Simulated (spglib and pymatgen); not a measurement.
```yaml
crystal:
  lattice:
    - [4.59490, -1.75880, 0.00000]
    - [4.59490, 1.75880, 0.00000]
    - [-2.26751, 0.00000, 6.02202]
  atoms:
    - { symbol: V, position: [0.80740, 0.80740, 0.84224] }
    - { symbol: V, position: [0.19260, 0.19260, 0.15776] }
    - { symbol: Cu, position: [0.00000, 0.00000, 0.50000] }
    - { symbol: O, position: [0.97095, 0.97095, 0.77461] }
    - { symbol: O, position: [0.02905, 0.02905, 0.22539] }
    - { symbol: O, position: [0.65544, 0.65544, 0.60480] }
    - { symbol: O, position: [0.34456, 0.34456, 0.39520] }
    - { symbol: O, position: [0.69387, 0.69387, 0.06890] }
    - { symbol: O, position: [0.30613, 0.30613, 0.93110] }
```

Question: Convert this structure to an XYZ file.

Answer: 
```xyz
9
Lattice="4.5949 -1.7588 0.0000 4.5949 1.7588 0.0000 -2.2675 0.0000 6.0220" Properties=species:S:1:pos:R:3 pbc="T T T"
V      5.5101     0.0000     5.0720
V      1.4122     0.0000     0.9500
Cu    -1.1338     0.0000     3.0110
O      7.1664     0.0000     4.6647
O     -0.2441     0.0000     1.3573
O      4.6520     0.0000     3.6421
O      2.2703     0.0000     2.3799
O      6.2203     0.0000     0.4149
O      0.7020     0.0000     5.6071
```

Structure: Materials Project mp-540757, relaxed with DFT. By spglib and pymatgen, symprec 0.01 Å.
